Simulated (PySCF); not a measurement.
PySCF input file for HfOBr, SMILES [O]=[Hf][Br] (connectivity only; charge and spin as stated), neutral, multiplicity 2, TDA-LC-ωPBE/def2-SVPD. Coordinates come from a B3LYP-D3(BJ)/def2-TZVP optimisation. The multiplicity is an assumed one; other spin states were not compared. The def2 effective core potentials stand for the cores of Hf; spin–orbit coupling is left out.

```python
import numpy as np
from pyscf import gto, scf, dft, tdscf

mol = gto.M(
    atom='''
    Hf    0.19793169    0.70702752    0.00000000
    O    -1.33872332    1.53798314    0.00000000
    Br   -0.10117987   -1.80599562    0.00000000
    ''',
    basis='def2-SVPD',
    ecp={'Hf': 'def2-svp'},
    charge=0,
    spin=1,
    max_memory=1600,
    verbose=4,
)
mf = dft.UKS(mol, xc='lc_wpbe').density_fit(auxbasis='def2-universal-jkfit')
mf.grids.level = 3
mf.conv_tol = 1e-9
mf.max_cycle = 100
mf.kernel()
fine, coarse = mf.grids, dft.Grids(mol).set(level=1).build(with_non0tab=True)
for _ in range(3):  # follow internal instabilities
    mf.grids = coarse
    mo, _, stable, _ = mf.stability(return_status=True, nroots=4)
    mf.grids = fine
    if stable:
        break
    mf.kernel(mf.make_rdm1(mo, mf.mo_occ))
mf.grids = dft.Grids(mol).set(level=1).build(with_non0tab=True)  # coarser grid for the response kernel
td = tdscf.TDA(mf)
td.nstates = 10
td.conv_tol = 1e-4
td.positive_eig_threshold = 1e-6
td.kernel(x0=td.get_init_guess(mf, 15))
td.analyze(verbose=3)
```

It prints:

```
PySCF version 2.14.0

[INPUT] verbose = 4
[INPUT] num. atoms = 3
[INPUT] num. electrons = 55
[INPUT] charge = 0
[INPUT] spin (= nelec alpha-beta = 2S) = 1
[INPUT] symmetry False subgroup None
[INPUT] Mole.unit = angstrom
[INPUT] Symbol           X                Y                Z      unit          X                Y                Z       unit  Magmom
[INPUT]  1 Hf     0.197931690000   0.707027520000   0.000000000000 AA    0.374036685472   1.336088375330   0.000000000000 Bohr   0.0
[INPUT]  2 O     -1.338723320000   1.537983140000   0.000000000000 AA   -2.529820431368   2.906366918799   0.000000000000 Bohr   0.0
[INPUT]  3 Br    -0.101179870000  -1.805995620000   0.000000000000 AA   -0.191202243619  -3.412837103964   0.000000000000 Bohr   0.0

nuclear repulsion = 158.456164778319
number of shells = 37
number of NR pGTOs = 176
number of NR cGTOs = 99
basis = def2-SVPD
ecp = {'Hf': 'def2-svp'}


******** <class 'pyscf.df.df_jk.DFUKS'> ********
method = DFUKS
initial guess = minao
damping factor = 0
level_shift factor = 0
DIIS = <class 'pyscf.scf.diis.CDIIS'>
diis_start_cycle = 1
diis_space = 8
diis_damp = 0
SCF conv_tol = 1e-09
SCF conv_tol_grad = None
SCF max_cycles = 100
direct_scf = False
number electrons alpha = 28  beta = 27
XC library pyscf.dft.libxc version 7.1.2
    S. Lehtola, C. Steigemann, M. J. T. Oliveira, and M. A. L. Marques,  SoftwareX 7, 1–5 (2018)
XC functionals = lc_wpbe
    O. A. Vydrov and G. E. Scuseria,  J. Chem. Phys. 125, 234109 (2006)
radial grids:
    Treutler-Ahlrichs [JCP 102, 346 (1995); DOI:10.1063/1.469408] (M4) radial grids

becke partition: Becke, JCP 88, 2547 (1988); DOI:10.1063/1.454033
pruning grids: <function nwchem_prune>
grids dens level: 3
symmetrized grids: False
atomic radii adjust function: <function treutler_atomic_radii_adjust>
small_rho_cutoff = 0
Set gradient conv threshold to 3.16228e-05
tot grids = 58304
Create RSH-DF object <pyscf.df.df.DF object> for omega=0.4
******** <class 'pyscf.df.df.DF'> ********
auxbasis = auxmol.basis = def2-universal-jkfit
init E= -2682.71087319471
  alpha nocc = 28  HOMO = -0.375110926498261  LUMO = -0.287859056492711
  beta  nocc = 27  HOMO = -0.554991574801411  LUMO = -0.375110926498271

WARN: HOMO -0.375110926498261 >= LUMO -0.375110926498271

cycle= 1 E= -2696.44193715493  delta_E= -13.7  |g|= 0.773  |ddm|= 5.19
  alpha nocc = 28  HOMO = -0.146742092653378  LUMO = 0.00187226629502524
  beta  nocc = 27  HOMO = -0.142483063624231  LUMO = -0.0639260818694438
  HOMO = -0.142483063624  LUMO = -0.0639260818694  gap/eV = 2.13764
cycle= 2 E= -2695.46951670321  delta_E= 0.972  |g|= 1.73  |ddm|= 1.59
  alpha nocc = 28  HOMO = -0.270323286717595  LUMO = 0.0333269207276243
  beta  nocc = 27  HOMO = -0.379811984114569  LUMO = -0.0350033274760218
  HOMO = -0.270323286718  LUMO = -0.035003327476  gap/eV = 6.40338
cycle= 3 E= -2696.69351100042  delta_E= -1.22  |g|= 0.102  |ddm|= 1.12
  alpha nocc = 28  HOMO = -0.310485436333994  LUMO = -0.000880594712383461
  beta  nocc = 27  HOMO = -0.400885532476709  LUMO = -0.0559232807932792
  HOMO = -0.310485436334  LUMO = -0.0559232807933  gap/eV = 6.92699
cycle= 4 E= -2696.69985929379  delta_E= -0.00635  |g|= 0.0453  |ddm|= 0.241
  alpha nocc = 28  HOMO = -0.303665588952852  LUMO = 0.00990405998372883
  beta  nocc = 27  HOMO = -0.404071717804733  LUMO = -0.0478370357552014
  HOMO = -0.303665588953  LUMO = -0.0478370357552  gap/eV = 6.96145
cycle= 5 E= -2696.70122855814  delta_E= -0.00137  |g|= 0.0131  |ddm|= 0.0888
  alpha nocc = 28  HOMO = -0.303945327455764  LUMO = 0.0105595001767813
  beta  nocc = 27  HOMO = -0.402742446530162  LUMO = -0.0465236325847656
  HOMO = -0.303945327456  LUMO = -0.0465236325848  gap/eV = 7.00480
cycle= 6 E= -2696.70148034038  delta_E= -0.000252  |g|= 0.00561  |ddm|= 0.048
  alpha nocc = 28  HOMO = -0.304979959120376  LUMO = 0.00982773211681134
  beta  nocc = 27  HOMO = -0.403522968172894  LUMO = -0.0466362784387684
  HOMO = -0.30497995912  LUMO = -0.0466362784388  gap/eV = 7.02989
cycle= 7 E= -2696.7015637237  delta_E= -8.34e-05  |g|= 0.00233  |ddm|= 0.0334
  alpha nocc = 28  HOMO = -0.305051530087931  LUMO = 0.00975701296357237
  beta  nocc = 27  HOMO = -0.403861693762107  LUMO = -0.0466579171237249
  HOMO = -0.305051530088  LUMO = -0.0466579171237  gap/eV = 7.03125
cycle= 8 E= -2696.70158405614  delta_E= -2.03e-05  |g|= 0.00114  |ddm|= 0.0156
  alpha nocc = 28  HOMO = -0.305051171943158  LUMO = 0.00969185308293252
  beta  nocc = 27  HOMO = -0.403923964665994  LUMO = -0.0466290998842749
  HOMO = -0.305051171943  LUMO = -0.0466290998843  gap/eV = 7.03202
cycle= 9 E= -2696.7015908829  delta_E= -6.83e-06  |g|= 0.000576  |ddm|= 0.00851
  alpha nocc = 28  HOMO = -0.305073295253725  LUMO = 0.00962369473696686
  beta  nocc = 27  HOMO = -0.403995577928269  LUMO = -0.0466119261828337
  HOMO = -0.305073295254  LUMO = -0.0466119261828  gap/eV = 7.03309
cycle= 10 E= -2696.70159316241  delta_E= -2.28e-06  |g|= 0.0003  |ddm|= 0.0054
  alpha nocc = 28  HOMO = -0.305071697813657  LUMO = 0.00959138202860153
  beta  nocc = 27  HOMO = -0.404076573546234  LUMO = -0.046597282289228
  HOMO = -0.305071697814  LUMO = -0.0465972822892  gap/eV = 7.03345
cycle= 11 E= -2696.70159376094  delta_E= -5.99e-07  |g|= 0.000199  |ddm|= 0.00244
  alpha nocc = 28  HOMO = -0.305084573963295  LUMO = 0.00955808419735105
  beta  nocc = 27  HOMO = -0.404084132626857  LUMO = -0.0466031917118359
  HOMO = -0.305084573963  LUMO = -0.0466031917118  gap/eV = 7.03364
cycle= 12 E= -2696.70159406156  delta_E= -3.01e-07  |g|= 0.00015  |ddm|= 0.00167
  alpha nocc = 28  HOMO = -0.305098423099097  LUMO = 0.00952217369204511
  beta  nocc = 27  HOMO = -0.404135501310657  LUMO = -0.0465963788067125
  HOMO = -0.305098423099  LUMO = -0.0465963788067  gap/eV = 7.03420
cycle= 13 E= -2696.7015943265  delta_E= -2.65e-07  |g|= 8.91e-05  |ddm|= 0.002
  alpha nocc = 28  HOMO = -0.30509906587735  LUMO = 0.0095021499061458
  beta  nocc = 27  HOMO = -0.404156622952337  LUMO = -0.0465908011205114
  HOMO = -0.305099065877  LUMO = -0.0465908011205  gap/eV = 7.03437
cycle= 14 E= -2696.7015944462  delta_E= -1.2e-07  |g|= 5.12e-05  |ddm|= 0.00156
  alpha nocc = 28  HOMO = -0.305101305426198  LUMO = 0.00948450054936393
  beta  nocc = 27  HOMO = -0.404172571274285  LUMO = -0.0465898057541678
  HOMO = -0.305101305426  LUMO = -0.0465898057542  gap/eV = 7.03446
cycle= 15 E= -2696.70159451404  delta_E= -6.78e-08  |g|= 2.29e-05  |ddm|= 0.00102
  alpha nocc = 28  HOMO = -0.305101923750551  LUMO = 0.00947758271313055
  beta  nocc = 27  HOMO = -0.404176537873499  LUMO = -0.0465914336084334
  HOMO = -0.305101923751  LUMO = -0.0465914336084  gap/eV = 7.03443
cycle= 16 E= -2696.70159451689  delta_E= -2.85e-09  |g|= 9.22e-06  |ddm|= 0.000352
  alpha nocc = 28  HOMO = -0.305099661232712  LUMO = 0.00947906438336302
  beta  nocc = 27  HOMO = -0.404176957930997  LUMO = -0.0465905657798726
  HOMO = -0.305099661233  LUMO = -0.0465905657799  gap/eV = 7.03439
cycle= 17 E= -2696.70159451714  delta_E= -2.46e-10  |g|= 5.08e-06  |ddm|= 4.48e-05
  alpha nocc = 28  HOMO = -0.305100915633308  LUMO = 0.00947733782294756
  beta  nocc = 27  HOMO = -0.404176880189999  LUMO = -0.0465916351936722
  HOMO = -0.305100915633  LUMO = -0.0465916351937  gap/eV = 7.03440
Extra cycle  E= -2696.70159451718  delta_E= -4.37e-11  |g|= 4.26e-06  |ddm|= 1.52e-05
converged SCF energy = -2696.70159451718  <S^2> = 0.75325671  2S+1 = 2.0032541
tot grids = 21352
uhf_internal: lowest eigs of H = [0.07299652 0.07817109 0.17733358 0.21700267]
<class 'pyscf.df.df_jk.DFUKS'> wavefunction is stable in the internal stability analysis
tot grids = 21352
Overwritten attributes  positive_eig_threshold  of <class 'pyscf.tdscf.uks.TDA'>


******** <class 'pyscf.tdscf.uks.TDA'> for <class 'pyscf.df.df_jk.DFUKS'> ********
nstates = 10
deg_eia_thresh = 1.000e-03
wfnsym = None
conv_tol = 0.0001
eigh lindep = 1e-12
eigh level_shift = 0
eigh max_cycle = 100


Excitation energies (eV)
[1.14245107 1.23137026 2.66479283 3.21566431 4.52791002 4.73545904
 4.74146012 4.83027712 4.93276038 5.04820865]

** Excitation energies and oscillator strengths **
Excited State   1:      1.14245 eV   1085.25 nm  f=0.0182
Excited State   2:      1.23137 eV   1006.88 nm  f=0.0273
Excited State   3:      2.66479 eV    465.27 nm  f=0.0560
Excited State   4:      3.21566 eV    385.56 nm  f=0.0469
Excited State   5:      4.52791 eV    273.82 nm  f=0.0533
Excited State   6:      4.73546 eV    261.82 nm  f=0.1388
Excited State   7:      4.74146 eV    261.49 nm  f=0.0040
Excited State   8:      4.83028 eV    256.68 nm  f=0.0079
Excited State   9:      4.93276 eV    251.35 nm  f=0.0024
Excited State  10:      5.04821 eV    245.60 nm  f=0.0069
```

The run converged.

Cost: roughly 90 core-seconds.
